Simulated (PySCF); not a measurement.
Gas-phase reaction: SnCl2 + 4 ICl → SnI4 + 6 Cl

Energies from PySCF, thermal terms from the rigid-rotor harmonic-oscillator model, ideal gas at 1 bar. † marks an energy on the PBE0/def2-TZVP geometry and frequencies. MP2 freezes the core. Open shells (unrestricted): Cl (multiplicity 2, electronic degeneracy 6); the rest are closed-shell singlets. Spin-orbit splitting is ignored; it lowers the true energy and changes the entropy of Cl. B3LYP is the form with VWN-RPA correlation. I, Sn: scalar-relativistic def2 core potential, no spin-orbit coupling. MP2 isn't extrapolated to the basis-set limit; its ΔH°(298 K) is 491.4 kJ in def2-SVP and 692.5 kJ in def2-TZVPP. The harmonic model lacks anharmonicity and excited electronic states, which grow with temperature; levels with a mode under 35 cm⁻¹ are left out. Soft modes under 120 cm⁻¹ make the harmonic entropy rough for SnCl2, SnI4.

ΔH° and ΔS° at 298 K: B3LYP/def2-TZVP† 751 kJ, 163 J/K; BLYP/def2-TZVP† 806 kJ, 163 J/K; HF/def2-TZVP† 263 kJ, 163 J/K; M06-2X/def2-TZVP† 730 kJ, 163 J/K; MP2/def2-SVP† 491 kJ, 163 J/K; PBE0/def2-SVP† 670 kJ, 163 J/K.

### Question
With the heat capacities included, give log10 K (1 bar) at 500, 600, 1000, 2000, 2500 K from B3LYP/def2-TZVP†, BLYP/def2-TZVP†, HF/def2-TZVP†, M06-2X/def2-TZVP†, MP2/def2-SVP†, PBE0/def2-SVP†.

### Answer
```json
[
 {"T (K)": "500", "B3LYP/def2-TZVP†": "-69.7", "BLYP/def2-TZVP†": "-75.5", "HF/def2-TZVP†": "-18.8", "M06-2X/def2-TZVP†": "-67.6", "MP2/def2-SVP†": "-42.6", "PBE0/def2-SVP†": "-61.3"},
 {"T (K)": "600", "B3LYP/def2-TZVP†": "-56.5", "BLYP/def2-TZVP†": "-61.4", "HF/def2-TZVP†": "-14.1", "M06-2X/def2-TZVP†": "-54.7", "MP2/def2-SVP†": "-33.9", "PBE0/def2-SVP†": "-49.5"},
 {"T (K)": "1000", "B3LYP/def2-TZVP†": "-29.9", "BLYP/def2-TZVP†": "-32.8", "HF/def2-TZVP†": "-4.4", "M06-2X/def2-TZVP†": "-28.8", "MP2/def2-SVP†": "-16.4", "PBE0/def2-SVP†": "-25.7"},
 {"T (K)": "2000", "B3LYP/def2-TZVP†": "-9.5", "BLYP/def2-TZVP†": "-11.0", "HF/def2-TZVP†": "3.2", "M06-2X/def2-TZVP†": "-9.0", "MP2/def2-SVP†": "-2.8", "PBE0/def2-SVP†": "-7.4"},
 {"T (K)": "2500", "B3LYP/def2-TZVP†": "-5.3", "BLYP/def2-TZVP†": "-6.5", "HF/def2-TZVP†": "4.9", "M06-2X/def2-TZVP†": "-4.9", "MP2/def2-SVP†": "0.1", "PBE0/def2-SVP†": "-3.7"}
]
```
